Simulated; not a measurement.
# Si on Mo(100): change of the work function, part 2 of 4

Aim: the work function of Mo(100) at several coverages of Si (hollow site), and the dipole that each adsorbate carries.

Plane-wave DFT, PBE, built-in PAW.

So far, work function, upper face (eV): step 2 (the clean slab) 3.83.

### Step 3. Adsorbate added, k-mesh 4×4×1, coverage 0.111 ML

System of this step: Si/Mo(100). The cell holds 37 atoms: 36 Mo and 1 Si. Cell: a = 9.450 Å, b = 9.450 Å, c = 24.176 Å, α = 90.0°, β = 90.0°, γ = 90.0°. Vacuum lies along c.

The clean slab as it ended is repeated in the plane and the adsorbate is set on one face; the cell's size fixes the coverage, and the k-mesh shrinks with it to keep the sampling density about even. Adsorbate and upper layers relax, since the dipole depends on the height.

input.yaml

```yaml
crystal:
  lattice:
    - [9.45, 0.0, 0.0]
    - [0.0, 9.45, 0.0]
    - [0.0, 0.0, 24.1764674909]
  atoms:
    - { symbol: Mo, position: [0.1666666667, 0.1666666667, 0.3722628214] }
    - { symbol: Mo, position: [0.0, 0.0, 0.4374088152] }
    - { symbol: Mo, position: [0.1666666667, 0.1666666667, 0.5053249339] }
    - { symbol: Mo, position: [0.0, 0.0, 0.5624823511] }
    - { symbol: Mo, position: [0.1666666667, 0.5, 0.3722628214] }
    - { symbol: Mo, position: [0.0, 0.3333333333, 0.4374088152] }
    - { symbol: Mo, position: [0.1666666667, 0.5, 0.5053249339] }
    - { symbol: Mo, position: [0.0, 0.3333333333, 0.5624823511] }
    - { symbol: Mo, position: [0.1666666667, 0.8333333333, 0.3722628214] }
    - { symbol: Mo, position: [0.0, 0.6666666667, 0.4374088152] }
    - { symbol: Mo, position: [0.1666666667, 0.8333333333, 0.5053249339] }
    - { symbol: Mo, position: [0.0, 0.6666666667, 0.5624823511] }
    - { symbol: Mo, position: [0.5, 0.1666666667, 0.3722628214] }
    - { symbol: Mo, position: [0.3333333333, 0.0, 0.4374088152] }
    - { symbol: Mo, position: [0.5, 0.1666666667, 0.5053249339] }
    - { symbol: Mo, position: [0.3333333333, 0.0, 0.5624823511] }
    - { symbol: Mo, position: [0.5, 0.5, 0.3722628214] }
    - { symbol: Mo, position: [0.3333333333, 0.3333333333, 0.4374088152] }
    - { symbol: Mo, position: [0.5, 0.5, 0.5053249339] }
    - { symbol: Mo, position: [0.3333333333, 0.3333333333, 0.5624823511] }
    - { symbol: Mo, position: [0.5, 0.8333333333, 0.3722628214] }
    - { symbol: Mo, position: [0.3333333333, 0.6666666667, 0.4374088152] }
    - { symbol: Mo, position: [0.5, 0.8333333333, 0.5053249339] }
    - { symbol: Mo, position: [0.3333333333, 0.6666666667, 0.5624823511] }
    - { symbol: Mo, position: [0.8333333333, 0.1666666667, 0.3722628214] }
    - { symbol: Mo, position: [0.6666666667, 0.0, 0.4374088152] }
    - { symbol: Mo, position: [0.8333333333, 0.1666666667, 0.5053249339] }
    - { symbol: Mo, position: [0.6666666667, 0.0, 0.5624823511] }
    - { symbol: Mo, position: [0.8333333333, 0.5, 0.3722628214] }
    - { symbol: Mo, position: [0.6666666667, 0.3333333333, 0.4374088152] }
    - { symbol: Mo, position: [0.8333333333, 0.5, 0.5053249339] }
    - { symbol: Mo, position: [0.6666666667, 0.3333333333, 0.5624823511] }
    - { symbol: Mo, position: [0.8333333333, 0.8333333333, 0.3722628214] }
    - { symbol: Mo, position: [0.6666666667, 0.6666666667, 0.4374088152] }
    - { symbol: Mo, position: [0.8333333333, 0.8333333333, 0.5053249339] }
    - { symbol: Mo, position: [0.6666666667, 0.6666666667, 0.5624823511] }
    - { symbol: Si, position: [0.1666666667, 0.1666666667, 0.6277371786] }
kpoints:
  mp_grid: { grid: [4, 4, 1] }
hamiltonian:
  xc: pbe
scf:
  occupations: { method: fermi_dirac, width: 0.1 }
  convergence: { dr2_threshold: 1.0e-08 }
efield:
  axis: 3
  dipole_correction: true
  ramp_position: 0.97
  ramp_width: 0.06
relax:
  f_tol: 0.02
  max_steps: 60
  constraints:
    - { sites: [0, 1, 4, 5, 8, 9, 12, 13, 16, 17, 20, 21, 24, 25, 28, 29, 32, 33] }
output:
  write_potential: true
  write_density: true
  volumetric_format: npy
```

Command:

```
$ dft run input.yaml --threads 4 --pin off --max-ram 16384MiB --backend cpu --events-out ev --progress --plain --runs-dir out
```

Numbers of over 12 decimals in the logs are rounded to 6 here.

The program printed:

```text
[...]
Crystal: 37 atoms, lattice volume = 2159.019 Å³
Basis set: ecut = 420 eV, 42169 PW (Γ), exchange–correlation on 128×128×324 points (8 copies of the dense FFT grid, shifted against one another)
Bands: 305, of which v1, the nominal top of the filled ones, is band 254 counted from 1 (253 counted from 0)
Symmetry: 8 space group operations
[...]
k-points: 6 of 16
[...]
SCF iter   1: F=—  HF=-179017.605964 eV  |F-HF|=—  |Δ(HF+E_count)|=         —  Δρ=6.77e-3  dr2=1.93e0  ethr=1.77e-3  p=-0.025 e·Å  D=-2.07e-3 V/Å  ΔV_dip=0.05 eV  dr2_dipole=1.25e-1  V_vac-E_F(+/−)=4.26/4.21 eV  ⟨swp⟩=10.3  Hψ=9181  notcnv=0
[...]
SCF iter  11: F=-179017.379050 eV  HF=-179017.379050 eV  |F-HF|=8.67e-9  |Δ(HF+E_count)|=   1.94e-8  Δρ=2.56e-7  dr2=2.60e-9  ethr=1.97e-12  p=-0.141 e·Å  D=-1.18e-2 V/Å  ΔV_dip=0.29 eV  dr2_dipole=1.61e-13  V_vac-E_F(+/−)=4.15/3.87 eV  ⟨swp⟩=10.3  Hψ=12097  notcnv=0
SCF 1 converged in 11 iterations: F = -179017.379050 eV  dr2 = 2.60e-9
[...]
relax step   1: F+E_penalty+E_count = -179017.37905043 eV  Δ(F+E_penalty+E_count) = +0.000e0 eV  max|allowed force component| = 2.356e0 eV/Å  Δτ_max = 0.0000 Å  (11 SCF iters, accepted)
[...]
SCF iter  10: F=-179017.882825 eV  HF=-179017.882825 eV  |F-HF|=9.52e-9  |Δ(HF+E_count)|=   3.80e-8  Δρ=2.94e-7  dr2=3.23e-9  ethr=1.97e-12  p=-0.116 e·Å  D=-9.71e-3 V/Å  ΔV_dip=0.23 eV  dr2_dipole=1.03e-10  V_vac-E_F(+/−)=4.10/3.87 eV  ⟨swp⟩=10.3  Hψ=12117  notcnv=0
SCF 2 converged in 10 iterations: F = -179017.882825 eV  dr2 = 3.23e-9
[...]
relax step   2: F+E_penalty+E_count = -179017.88282529 eV  Δ(F+E_penalty+E_count) = -5.038e-1 eV  max|allowed force component| = 8.515e-1 eV/Å  Δτ_max = 0.1992 Å  (10 SCF iters, accepted)
SCF iter   1: F=—  HF=-179017.948766 eV  |F-HF|=—  |Δ(HF+E_count)|=         —  Δρ=2.21e-3  dr2=2.66e-1  ethr=4.47e-4  p=-0.116 e·Å  D=-9.71e-3 V/Å  ΔV_dip=0.23 eV  dr2_dipole=2.68e-2  V_vac-E_F(+/−)=4.10/3.87 eV  ⟨swp⟩=4.3  Hψ=3548  notcnv=0
[...]
SCF iter   9: F=-179017.924974 eV  HF=-179017.924974 eV  |F-HF|=2.10e-8  |Δ(HF+E_count)|=   1.06e-7  Δρ=4.48e-7  dr2=7.59e-9  ethr=1.97e-12  p=-0.103 e·Å  D=-8.59e-3 V/Å  ΔV_dip=0.21 eV  dr2_dipole=1.81e-11  V_vac-E_F(+/−)=4.08/3.87 eV  ⟨swp⟩=7.8  Hψ=13552  notcnv=0
SCF 3 converged in 9 iterations: F = -179017.924974 eV  dr2 = 7.59e-9
relax step   3: F+E_penalty+E_count = -179017.92497417 eV  Δ(F+E_penalty+E_count) = -4.215e-2 eV  max|allowed force component| = 2.950e-1 eV/Å  Δτ_max = 0.1577 Å  (9 SCF iters, accepted)
[...]
relax step   4: F+E_penalty+E_count = -179017.93973902 eV  Δ(F+E_penalty+E_count) = -1.476e-2 eV  max|allowed force component| = 5.516e-2 eV/Å  Δτ_max = 0.0311 Å  (9 SCF iters, accepted)
[...]
relax step   5: F+E_penalty+E_count = -179017.94073991 eV  Δ(F+E_penalty+E_count) = -1.001e-3 eV  max|allowed force component| = 3.230e-2 eV/Å  Δτ_max = 0.0038 Å  (7 SCF iters, accepted)
SCF iter   1: F=—  HF=-179017.938706 eV  |F-HF|=—  |Δ(HF+E_count)|=         —  Δρ=3.11e-4  dr2=4.93e-3  ethr=1.65e-5  p=-0.104 e·Å  D=-8.70e-3 V/Å  ΔV_dip=0.21 eV  dr2_dipole=2.86e-4  V_vac-E_F(+/−)=4.08/3.87 eV  ⟨swp⟩=2.0  Hψ=2499  notcnv=0
[...]
SCF iter   7: F=-179017.941565 eV  HF=-179017.941565 eV  |F-HF|=2.08e-8  |Δ(HF+E_count)|=   6.73e-8  Δρ=3.82e-7  dr2=4.35e-9  ethr=1.97e-12  p=-0.103 e·Å  D=-8.64e-3 V/Å  ΔV_dip=0.21 eV  dr2_dipole=4.74e-10  V_vac-E_F(+/−)=4.08/3.87 eV  ⟨swp⟩=9.2  Hψ=13771  notcnv=0
SCF 6 converged in 7 iterations: F = -179017.941565 eV  dr2 = 4.35e-9
relax step   6: F+E_penalty+E_count = -179017.94156462 eV  Δ(F+E_penalty+E_count) = -8.247e-4 eV  max|allowed force component| = 1.923e-2 eV/Å  Δτ_max = 0.0065 Å  (7 SCF iters, accepted)
NSCF: frozen V_eff on 6 k-points
[...]
SCF converged after 7 iterations
Free energy (F): -179017.941565 eV
[...]
Internal energy: -179016.523668 eV  (E = F + TS)
E sigma→0 (E₀):  -179017.232616 eV
Entropy (-TS):   -1.417897 eV (-38.322 meV/atom)
Fermi energy:    2.672398 eV
Dipole field:    D = -0.008647 V/Å  (p = -0.103167 e·Å, saw-weighted, corrected)
Work function:   Φ+ = 4.0757 eV   Φ− = 3.8667 eV
[...]
--- Forces (eV/Å), atoms counted from 1 ---
  atom   1  Mo    -0.00000000     0.00000000     1.70713610
  atom   2  Mo    -0.05958595    -0.05958595    -1.55615868
  atom   3  Mo    -0.00000000     0.00000000     0.00895604
  atom   4  Mo     0.00526538     0.00526538    -0.00206588
  atom   5  Mo     0.00000000     0.01226436     1.67952825
  atom   6  Mo    -0.05958595     0.05958595    -1.55615868
  atom   7  Mo     0.00000000    -0.00614866     0.00948396
  atom   8  Mo     0.00526538    -0.00526538    -0.00206588
  atom   9  Mo     0.00000000    -0.01226436     1.67952825
  atom  10  Mo     0.05303052     0.00000000    -1.70828800
  atom  11  Mo     0.00000000     0.00614866     0.00948396
  atom  12  Mo    -0.01923428     0.00000000    -0.00057762
  atom  13  Mo     0.01226436     0.00000000     1.67952825
  atom  14  Mo     0.05958595    -0.05958595    -1.55615868
  atom  15  Mo    -0.00614866     0.00000000     0.00948396
  atom  16  Mo    -0.00526538     0.00526538    -0.00206588
  atom  17  Mo    -0.00623142    -0.00623142     1.61099908
  atom  18  Mo     0.05958595     0.05958595    -1.55615868
  atom  19  Mo     0.00175263     0.00175263    -0.00499079
  atom  20  Mo    -0.00526538    -0.00526538    -0.00206588
  atom  21  Mo    -0.00623142     0.00623142     1.61099908
  atom  22  Mo    -0.05303052     0.00000000    -1.70828800
  atom  23  Mo     0.00175263    -0.00175263    -0.00499079
  atom  24  Mo     0.01923428     0.00000000    -0.00057762
  atom  25  Mo    -0.01226436     0.00000000     1.67952825
  atom  26  Mo     0.00000000     0.05303052    -1.70828800
  atom  27  Mo     0.00614866     0.00000000     0.00948396
  atom  28  Mo     0.00000000    -0.01923428    -0.00057762
  atom  29  Mo     0.00623142    -0.00623142     1.61099908
  atom  30  Mo     0.00000000    -0.05303052    -1.70828800
  atom  31  Mo    -0.00175263     0.00175263    -0.00499079
  atom  32  Mo     0.00000000     0.01923428    -0.00057762
  atom  33  Mo     0.00623142     0.00623142     1.61099908
  atom  34  Mo    -0.00000000     0.00000000    -1.83025277
  atom  35  Mo    -0.00175263    -0.00175263    -0.00499079
  atom  36  Mo    -0.00000000     0.00000000    -0.00029478
  atom  37  Si     0.00000000     0.00000000     0.00278148
  max |Σ_I F_I| component: 4.74e-5 eV/Å
--- Band table (eV; the first three rows and the last of 6) ---
  k-point 0: bands = [... 250 lower, 2.5117, 2.5117, 2.5695, 2.6260, 2.6301, 2.6301, 2.8178, 2.8684, ... 47 higher]
  k-point 1: bands = [... 250 lower, 2.4639, 2.4765, 2.6597, 2.7057, 2.7199, 2.7443, 2.7661, 2.8378, ... 47 higher]
  k-point 2: bands = [... 250 lower, 2.5075, 2.5285, 2.5925, 2.6346, 2.6612, 2.6625, 2.7226, 2.8912, ... 47 higher]
  k-point 5: bands = [... 250 lower, 2.4464, 2.4530, 2.6507, 2.6507, 2.6617, 2.6617, 2.6831, 2.8379, ... 47 higher]
--- Relaxed structure (6 steps of the walk, 6 accepted, 0 SCFs on fresh bases) ---
  F+E_penalty+E_count = -179017.94156462 eV   max|allowed force component| = 1.923e-2 eV/Å
  atoms:
    - { symbol: Mo, position: [0.166667, 0.166667, 0.372263] }
    - { symbol: Mo, position: [1.6666659794015235e-11, 1.6666659794015235e-11, 0.437409] }
    - { symbol: Mo, position: [0.166667, 0.166667, 0.503408] }
    - { symbol: Mo, position: [0.000372663, 0.000372663, 0.564609] }
    - { symbol: Mo, position: [0.166667, 0.500000, 0.372263] }
    - { symbol: Mo, position: [1.6666659794015235e-11, 0.333333, 0.437409] }
    - { symbol: Mo, position: [0.166667, 0.500002, 0.505236] }
    - { symbol: Mo, position: [0.000372663, 0.332961, 0.564609] }
    - { symbol: Mo, position: [0.166667, 0.833333, 0.372263] }
    - { symbol: Mo, position: [1.6666659794015235e-11, 0.666667, 0.437409] }
    - { symbol: Mo, position: [0.166667, 0.833331, 0.505236] }
    - { symbol: Mo, position: [-0.00274481, 0.666667, 0.562161] }
    - { symbol: Mo, position: [0.500000, 0.166667, 0.372263] }
    - { symbol: Mo, position: [0.333333, 1.6666659794015235e-11, 0.437409] }
    - { symbol: Mo, position: [0.500002, 0.166667, 0.505236] }
    - { symbol: Mo, position: [0.332961, 0.000372663, 0.564609] }
    - { symbol: Mo, position: [0.500000, 0.500000, 0.372263] }
    - { symbol: Mo, position: [0.333333, 0.333333, 0.437409] }
    - { symbol: Mo, position: [0.500945, 0.500945, 0.504734] }
    - { symbol: Mo, position: [0.332961, 0.332961, 0.564609] }
    - { symbol: Mo, position: [0.500000, 0.833333, 0.372263] }
    - { symbol: Mo, position: [0.333333, 0.666667, 0.437409] }
    - { symbol: Mo, position: [0.500945, 0.832388, 0.504734] }
    - { symbol: Mo, position: [0.336078, 0.666667, 0.562161] }
    - { symbol: Mo, position: [0.833333, 0.166667, 0.372263] }
    - { symbol: Mo, position: [0.666667, 1.6666659794015235e-11, 0.437409] }
    - { symbol: Mo, position: [0.833331, 0.166667, 0.505236] }
    - { symbol: Mo, position: [0.666667, -0.00274481, 0.562161] }
    - { symbol: Mo, position: [0.833333, 0.500000, 0.372263] }
    - { symbol: Mo, position: [0.666667, 0.333333, 0.437409] }
    - { symbol: Mo, position: [0.832388, 0.500945, 0.504734] }
    - { symbol: Mo, position: [0.666667, 0.336078, 0.562161] }
    - { symbol: Mo, position: [0.833333, 0.833333, 0.372263] }
    - { symbol: Mo, position: [0.666667, 0.666667, 0.437409] }
    - { symbol: Mo, position: [0.832388, 0.832388, 0.504734] }
    - { symbol: Mo, position: [0.666667, 0.666667, 0.561632] }
    - { symbol: Si, position: [0.166667, 0.166667, 0.614068] }
```

It took 17 min on 4 threads of Arm Neoverse V1, shared host; peak memory 10 GiB; 66 min of CPU time.

The steps of the relaxation:

| step | energy less that of the first step (eV) | largest force component (eV/Å) |
| --- | --- | --- |
| 1 | 0.0000 | 2.3559 |
| 2 | -0.5038 | 0.8515 |
| 3 | -0.5459 | 0.2950 |
| 4 | -0.5607 | 0.0552 |
| 5 | -0.5617 | 0.0323 |
| 6 | -0.5625 | 0.0192 |

Forces are held to the 8 operations that the run works with; a distortion that breaks them can't arise in this run.

The atoms that moved most (Å):

| atom | dx | dy | dz | length |
| --- | --- | --- | --- | --- |
| Si37 | 0.000 | 0.000 | -0.330 | 0.330 |
| Mo20 | -0.004 | -0.004 | 0.051 | 0.052 |
| Mo16 | -0.004 | 0.004 | 0.051 | 0.052 |
| Mo8 | 0.004 | -0.004 | 0.051 | 0.052 |
| Mo4 | 0.004 | 0.004 | 0.051 | 0.052 |
| Mo3 | 0.000 | 0.000 | -0.046 | 0.046 |
| Mo28 | 0.000 | -0.026 | -0.008 | 0.027 |
| Mo12 | -0.026 | 0.000 | -0.008 | 0.027 |

The relaxed structure:

```xyz
37
Lattice="9.4500 0.0000 0.0000 0.0000 9.4500 0.0000 0.0000 0.0000 24.1765" Properties=species:S:1:pos:R:3
Mo    1.5750    1.5750    9.0000
Mo    0.0000    0.0000   10.5750
Mo    1.5750    1.5750   12.1706
Mo    0.0035    0.0035   13.6503
Mo    1.5750    4.7250    9.0000
Mo    0.0000    3.1500   10.5750
Mo    1.5750    4.7250   12.2148
Mo    0.0035    3.1465   13.6503
Mo    1.5750    7.8750    9.0000
Mo    0.0000    6.3000   10.5750
Mo    1.5750    7.8750   12.2148
Mo   -0.0259    6.3000   13.5911
Mo    4.7250    1.5750    9.0000
Mo    3.1500    0.0000   10.5750
Mo    4.7250    1.5750   12.2148
Mo    3.1465    0.0035   13.6503
Mo    4.7250    4.7250    9.0000
Mo    3.1500    3.1500   10.5750
Mo    4.7339    4.7339   12.2027
Mo    3.1465    3.1465   13.6503
Mo    4.7250    7.8750    9.0000
Mo    3.1500    6.3000   10.5750
Mo    4.7339    7.8661   12.2027
Mo    3.1759    6.3000   13.5911
Mo    7.8750    1.5750    9.0000
Mo    6.3000    0.0000   10.5750
Mo    7.8750    1.5750   12.2148
Mo    6.3000   -0.0259   13.5911
Mo    7.8750    4.7250    9.0000
Mo    6.3000    3.1500   10.5750
Mo    7.8661    4.7339   12.2027
Mo    6.3000    3.1759   13.5911
Mo    7.8750    7.8750    9.0000
Mo    6.3000    6.3000   10.5750
Mo    7.8661    7.8661   12.2027
Mo    6.3000    6.3000   13.5783
Si    1.5750    1.5750   14.8460
```

Numbers from this step:

```
energy at zero smearing        : -179017.2326 eV
work function, upper face      : 4.076 eV
work function, lower face      : 3.867 eV
dipole along the normal        : -0.1032 e·Å
step between the vacuum levels : 0.2090 eV
```

Running mean over 1.575 Å of the planar mean; the ramp of the sawtooth is left out. Table of electron's electrostatic potential energy less the Fermi level by z:

z (Å), electron's electrostatic potential energy less the Fermi level (eV) and a bar from the least value:
```
      3.0        3.9 ##############################
      3.5        3.9 ##############################
      4.0        3.9 ##############################
      4.5        3.9 ##############################
      5.0        3.9 ##############################
      5.5        3.8 ##############################
      6.0        3.8 ##############################
      6.5        3.6 #############################
      7.0        3.1 ############################
      7.5        1.6 ##########################
      8.0       -2.5 ###################
      8.5       -8.1 ##########
      9.0      -11.4 #####
      9.5      -12.1 ###
     10.0      -12.3 ###
     10.5      -12.3 ###
     11.0      -12.2 ###
     11.5      -12.2 ###
     12.0      -12.7 ##
     12.5      -13.8 #
     13.0      -14.2 
     13.5      -12.9 ##
     14.0       -9.8 #######
     14.5       -4.6 ################
     15.0        0.1 #######################
     15.5        2.4 ###########################
     16.0        3.4 #############################
     16.5        3.9 ##############################
     17.0        4.0 ##############################
     17.5        4.1 ##############################
     18.0        4.1 ##############################
     18.5        4.1 ##############################
     19.0        4.1 ##############################
     19.5        4.1 ##############################
     20.0        4.1 ##############################
     20.5        4.1 ##############################
     21.0        4.1 ##############################
```

The relaxation took 6 steps and lowered the energy by 0.56 eV; the largest force on the free atoms ends at 0.019 eV/Å.

The covered face has 4.08 eV, +0.25 eV against the clean one; the bare back face has moved by +0.01 eV, a measure of how thin the slab is.

[end of part 2 of 4]

[Logs are printed without paths, hosts, clocks, repeated set-up lines and the standing remarks that a program may print on its own settings, such as how far it seeks lower states.]

[Hosts, paths, dates, database ids (printed as entryN), source tags and the programs' standing remarks are cut or masked in the printed files.]

[Maps of the electrostatic potential energy from the program leave out the sawtooth potential of an applied field or a dipole correction, so their vacuum need not be flat; planar profiles and work functions include it.]
